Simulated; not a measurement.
Worked example: self-consistent single point of Hf (P-3m1, 2 atoms in the cell) in the unnamed code.

Level of theory: PBE, PAW files (plane waves; the unnamed code).

The change in words: lattice scaled by 0.98; basis.ecutwfc: 420 eV → 460 eV. Reference geometry:
```yaml
crystal:
  lattice:
    - [1.60298, -2.77643, 0.00000]
    - [1.60298, 2.77643, 0.00000]
    - [0.00000, 0.00000, 5.07525]
  atoms:
    - { symbol: Hf, position: [0.33333, 0.66667, 0.25985] }
    - { symbol: Hf, position: [0.66667, 0.33333, 0.75000] }
```

Reference input (self-consistent single point, DFT, PBE, plane waves, PAW files): basis.ecutwfc = 420 eV; kpoints.mp_grid.grid = 12 12 7; hamiltonian.xc = pbe; hamiltonian.pseudopotentials = {kind: paw} (the program's default PAW files); scf.occupations.method = fermi_dirac; scf.occupations.width = 0.1 eV. This run's input differs from it in these lines:

Input for the unnamed code:
```diff
@@ -3,5 +3,5 @@
   lattice:
-    - [1.60297500, -2.77643400, 0.00000000]
-    - [1.60297500, 2.77643400, 0.00000000]
-    - [0.00000000, 0.00000000, 5.07525000]
+    - [1.57091600, -2.72090500, 0.00000000]
+    - [1.57091600, 2.72090500, 0.00000000]
+    - [0.00000000, 0.00000000, 4.97374500]
   atoms:
@@ -10,3 +10,3 @@
 basis:
-  ecutwfc: 420.0 eV
+  ecutwfc: 460.0 eV
 kpoints:
```

Output, abridged:

```
SCF iter   1: F=—  HF=-31444.596996 eV  |F-HF|=—  |Δ(HF+E_count)|=         —  Δρ=3.61e-2  dr2=6.63e-1  ethr=3.10e-3  ⟨swp⟩=5.6  Hψ=13184  notcnv=0
all-band conjugate gradients solve this SCF's bands
preconditioner: auto → Kerker (q_TF=auto, 2.821 Å⁻¹)
SCF iter   2: F=—  HF=-31444.468318 eV  |F-HF|=—  |Δ(HF+E_count)|=   1.29e-1  Δρ=2.28e-2  dr2=2.62e-1  ethr=1.27e-3  ⟨swp⟩=3.2  Hψ=7277  notcnv=0  defer=2
   [... lines left out ...]
SCF iter   5: F=—  HF=-31444.382430 eV  |F-HF|=—  |Δ(HF+E_count)|=   9.32e-4  Δρ=7.61e-4  dr2=2.34e-4  ethr=4.56e-6  ⟨swp⟩=2.5  Hψ=6301  notcnv=0
SCF iter   6: F=—  HF=-31444.382617 eV  |F-HF|=—  |Δ(HF+E_count)|=   1.87e-4  Δρ=1.65e-4  dr2=9.01e-6  ethr=4.49e-7  ⟨swp⟩=2.0  Hψ=6528  notcnv=0
SCF iter   7: F=—  HF=-31444.382620 eV  |F-HF|=—  |Δ(HF+E_count)|=   3.03e-6  Δρ=4.09e-5  dr2=7.28e-7  ethr=1.73e-8  ⟨swp⟩=2.7  Hψ=7049  notcnv=0
SCF iter   8: F=-31444.382620 eV  HF=-31444.382620 eV  |F-HF|=1.12e-8  |Δ(HF+E_count)|=   1.03e-7  Δρ=9.08e-6  dr2=3.57e-8  ethr=1.92e-10  ⟨swp⟩=10.6  Hψ=25200  notcnv=0
SCF 1 converged in 8 iterations: F = -31444.382620 eV  dr2 = 3.57e-8
Free energy (F): -31444.382620 eV
Internal energy: -31444.328760 eV  (E = F + TS)
E sigma→0 (E₀):  -31444.355690 eV
Entropy (-TS):   -0.053860 eV (-26.930 meV/atom)
Fermi energy:    19.195741 eV
--- Forces (eV/Å), atoms counted from 1 ---
  atom   1  Hf    -0.00000000     0.00000000    -0.25249857
  atom   2  Hf    -0.00000000     0.00000000     0.25249857
--- Stress (GPa, compression-positive) ---
        6.907881       0.000000       0.000000
       -0.000000       6.907881       0.000000
       -0.000000       0.000000       7.403973
  P = ⅓ Tr σ = 7.0732 GPa (70.732 kbar)
  The stress holds the Pulay correction. Without it, at fixed plane waves, as pw.x and ABINIT print it: P = 7.0482 GPa
```

The run converged in 8 iterations. Against the reference run the free energy goes up by 26.9 meV/atom, the pressure goes from -0.09 to 7.07 GPa and the largest force goes from 0.174 to 0.252 eV/Å.

The starting cell has typed, rounded lattice constants, without a prior relaxation at this level. Its lattice was rescaled by up to half a per cent. One atom was moved a little off its site on purpose. For this run, on top of that: lattice scaled by 0.98. The unnamed code's pressure includes its estimate of the finite-basis (Pulay) stress.
